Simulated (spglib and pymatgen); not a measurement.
An unreduced description of a crystal follows.

```cif
data_H2Cs2F14I2
_chemical_formula_sum 'Cs2 F14 H2 I2'
_space_group_name_H-M_alt 'P 1'
_space_group_IT_number 1
_cell_length_a 15.68298
_cell_length_b 8.70493
_cell_length_c 8.63618
_cell_angle_alpha 36.447
_cell_angle_beta 33.826
_cell_angle_gamma 58.931
loop_
_space_group_symop_operation_xyz
  'x, y, z'
loop_
_atom_site_label
_atom_site_type_symbol
_atom_site_fract_x
_atom_site_fract_y
_atom_site_fract_z
_atom_site_occupancy
Cs1 Cs 0.19045 0.84207 0.96909 1
Cs2 Cs 0.52485 0.48347 0.45249 1
F1 F 0.23405 0.30967 0.27419 1
F2 F 0.16715 0.49757 0.90199 1
F3 F 0.19125 0.88207 0.32189 1
F4 F 0.00515 0.86307 0.89319 1
F5 F 0.81855 0.84757 0.45489 1
F6 F 0.57745 0.95057 0.65769 1
F7 F 0.89675 0.47797 0.96669 1
F8 F 0.48125 0.01587 0.14739 1
F9 F 0.52405 0.44347 0.09969 1
F10 F 0.13785 0.37497 0.76389 1
F11 F 0.54815 0.82797 0.51959 1
F12 F 0.87195 0.08637 0.55519 1
F13 F 0.84335 0.23917 0.86639 1
F14 F 0.71015 0.46247 0.52839 1
H1 H 0.57915 0.20177 0.89319 1
H2 H 0.13615 0.12377 0.52839 1
I1 I 0.70675 0.81817 0.44499 1
I2 I 0.00855 0.50737 0.97659 1
```

**Question.** Find the space group, the conventional cell and the occupied Wyckoff positions.

**Answer.** Triclinic, point group -1, Pearson symbol aP20; the primitive cell holds 20 atoms. Sites, in one of the equivalent choices of origin:

Space group P-1 (No. 2); a = 5.423 Å, b = 8.308 Å, c = 8.636 Å, α = 109.39°, β = 107.53°, γ = 91.86°

```csv
atom,site,symmetry,x,y,z
Cs,2i,1,0.1535,0.8328,0.2296
H,2i,1,0.1825,0.2215,0.5571
I,2i,1,0.6937,0.3491,0.2613
F,2i,1,0.2705,0.1236,0.5867
F,2i,1,0.0528,0.3525,0.5302
F,2i,1,0.5253,0.1905,0.3355
F,2i,1,0.8857,0.1664,0.1640
F,2i,1,0.7761,0.4609,0.1102
F,2i,1,0.4093,0.4857,0.2823
F,2i,1,0.4320,0.2198,0.0455
```

Structure: Materials Project mp-699173, relaxed with DFT. (spglib and pymatgen; tolerance 0.01 Å.)
